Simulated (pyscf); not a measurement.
H₃Si–O–SnH₃ + H₃C–OH → H₃C–O–SiH₃ + HO–SnH₃, a four-centre exchange (singlet surface; O–Si, H–O broken, O–Si, H–O formed). Single points on ωB97X-D3(BJ)/def2-SVP structures (PySCF, gas phase). Energies in kJ/mol from the separated reactants.

Small-basis levels: PySCF, no dispersion term, spherical d functions. AM1 to PM7: differences of heats of formation from MOPAC, which are fitted to 298 K values and so differ in kind from electronic energies by zero-point and thermal terms. Cost: rough CPU time at the saddle relative to B3LYP/6-31G*+LANL2DZ, from one job on a shared machine.

| level | barrier | reaction energy | cost |
|---|---|---|---|
| HF/6-31G*+LANL2DZ | 152.2 | +25.5 | 0.1 |
| MP2/6-31G*+LANL2DZ | (withheld) | +22.5 | 0.1 |
| B3LYP/6-31G*+LANL2DZ | 86.6 | +16.3 | 1 |
| B3LYP/6-311+G**+LANL2DZ | 101.8 | +23.8 | 2 |
| PBE/def2-SVP | 45.3 | +13.6 | 3 |
| B3LYP/def2-SVP | 76.0 | +16.6 | 2 |
| PM6 | (withheld) | +45.9 | – |
| ωB97M-D3(BJ)/def2-TZVP | (withheld) | +16.4 | – |

Task: Some entries are withheld; supply them.

Result: 
- MP2/6-31G*+LANL2DZ, barrier: 86.4
- PM6, barrier: 78.9
- ωB97M-D3(BJ)/def2-TZVP, barrier: 85.6

Against the last row the barrier runs from -40.3 (PBE/def2-SVP) to +66.6 kJ/mol (HF/6-31G*+LANL2DZ). ωB97M-D3(BJ)/def2-TZVP has limits of its own. On the reactant side the descent ends in a complex, 23.6 kJ/mol under the separated species and 108.2 kJ/mol under the saddle at ωB97X-D3(BJ)/def2-TZVP. On the product side the descent ends in a complex (not fully relaxed), 20.2 kJ/mol under the separated species and 84.1 kJ/mol under the saddle at ωB97X-D3(BJ)/def2-TZVP. The same reactants have a lower exit, to HO–SiH₃ + H₃C–O–SnH₃ (barrier +37.4 kJ/mol at ωB97M-D3(BJ)/def2-TZVP, against +85.6 kJ/mol here). H₃C–O–SiH₃ lies 99.2 kJ/mol over its isomer H₃C–SiH₂–OH (electronic energy, ωB97M-D3(BJ)/def2-TZVP). One saddle was located; it need not be the lowest between these sides. In the def2 sets elements past Kr carry core potentials, without spin-orbit coupling.
